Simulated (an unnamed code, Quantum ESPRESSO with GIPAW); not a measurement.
# Working through the 1H shielding tensor of Mg2H2O3

A GIPAW calculation (PBEsol, plane-wave PAW, Quantum ESPRESSO with GIPAW in a patched development version; no macroscopic shape term) gives this shielding tensor, in ppm and Cartesian axes, for one H site of Mg2H2O3 (atom 6; bound to O; site symmetry 3m):

```
     15.724        0.000        0.000
      0.000       15.724        0.000
      0.000        0.000       34.156
```

The cell is the P-3m1 form of a database entry, atoms relaxed, static and at 0 K.

Reference lines, from the same functional and files: 1H: δ = (29.71 − σ) / 1.204, zero at TMS, fitted to 11 measured values, from Ca(BH4)2, Ca(OH)2, CsH2PO4, LiBH4, LiH, MgH2, NaH, NaOH and NH4H2PO4, with a scatter of 0.61 ppm r.m.s., with σ taken with the shape term of a sphere (8.1 ppm here). Kinds of site that fitted badly were split off after the misses were seen, so the scatter is that of the points kept.

**Task.** Find the isotropic shielding, the principal values, span and skew, and the reduced anisotropy and asymmetry, and turn them into shifts.

1. The isotropic value is a third of the trace: (15.724 + 15.724 + 34.156) / 3 = 21.87 ppm.

2. Line positions depend to first order on the symmetric part alone, (σ + σᵀ)/2, which here differs from the tensor by rounding at most. Less the isotropic value it is

```
     -6.144        0.000        0.000
      0.000       -6.144        0.000
      0.000        0.000       12.288
```

3. For this traceless matrix D, let p = tr(D²)/6 = 37.75 and q = det(D)/2 = 231.9. With φ = arccos(q / p^(3/2)) / 3 = 0.00°, the eigenvalues are 2√p cos(φ + 120°·m): 12.29, -6.14 and -6.14. So σ11 = 15.72, σ22 = 15.72 and σ33 = 34.16 ppm.

4. Span Ω = σ33 − σ11 = 18.43 ppm. Skew κ = 3(σ_iso − σ22)/Ω = 1.00.

5. In the Haeberlen order, zz is the value farthest from σ_iso (34.16), yy the nearest (15.72). The reduced anisotropy is σ_zz − σ_iso = 12.29 ppm and η = (σ_yy − σ_xx)/(σ_zz − σ_iso) = 0.00. η = 0 and κ = ±1 follow from the axis through the site.

6. On the shift scale δ = (29.71 − σ − 8.14) / 1.204: δ_iso = -0.25 ppm, δ11 = 4.85, δ22 = 4.85, δ33 = -10.46 ppm. From the shielding alone, a static powder pattern of a rigid site has its edges at δ11 and δ33 and its peak at δ22; dipolar couplings among these abundant spins would blur it. The line's scatter, 0.61 ppm, is the least error to expect on δ_iso. The slope was fitted to isotropic values, so its use on principal values is an assumption. The sphere's term is a rough estimate taken as isotropic; its anisotropy can move the principal values by a few ppm, most in hexagonal and trigonal cells, where this build's susceptibility is unreliable.

Wall times in the study that this comes from, which may hold more runs than are used here (PBEsol, Mg2H2O3, 7 atoms), on shared hosts:

| program | run | k-mesh | cutoff | hardware | runs | wall time |
| --- | --- | --- | --- | --- | --- | --- |
| unnamed code | SCF and fields at the nuclei | 7×7×3 | 420 eV | 4 threads of Arm Neoverse V1 | 1 | 0.6 s |

Each time is that of one step. Some steps read the files of earlier runs, which need not all be listed here.

[Banner, clock, file and message-heading lines were taken out of the pw.x and gipaw.x logs.]

[Logs are printed without paths, hosts, clocks, repeated set-up lines and the standing remarks that a program may print on its own settings, such as how far it seeks lower states.]

[Hosts, paths, dates, database ids (printed as entryN), source tags and the programs' standing remarks are cut or masked in the printed files.]

[This study's Quantum ESPRESSO runs used a patched development version (8.0dev).]
